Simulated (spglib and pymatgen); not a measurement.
Space group P2₁/c (No. 14); a = 6.3768 Å, b = 7.4983 Å, c = 9.3719 Å, α = γ = 90.00°, β = 101.21°

```
atom  site  symmetry       x       y       z
----  ----  --------  ------  ------  ------
K       4e         1  0.1543  0.7250  0.0467
H       4e         1  0.1010  0.0205  0.2340
H       4e         1  0.3951  0.4822  0.3387
H       4e         1  0.3709  0.1728  0.4608
P       4e         1  0.3832  0.2056  0.1693
O       4e         1  0.3591  0.3677  0.0617
O       4e         1  0.5987  0.1170  0.1498
O       4e         1  0.4056  0.2801  0.3213
O       4e         1  0.1994  0.0768  0.1276
F       4e         1  0.0284  0.9700  0.3142
```

Primitive lattice vectors (Å):
```
 6.3768   0.0000   0.0000
 0.0000   7.4983   0.0000
-1.8221   0.0000   9.1931
```

Give the reciprocal lattice vectors (with 2π) and the volume of the Brillouin zone.

rows in 1/Å:
```
0.9853  0.0000  0.1953
0.0000  0.8379  0.0000
0.0000  0.0000  0.6835
```

Zone volume 0.5643 Å⁻³.

Reduce the Γ-centred 6×6×4 Monkhorst–Pack mesh by symmetry and time reversal: how many points are left?

56 of 144.

Structure: Materials Project mp-24214, relaxed with DFT. Worked out with spglib and pymatgen to 0.01 Å.
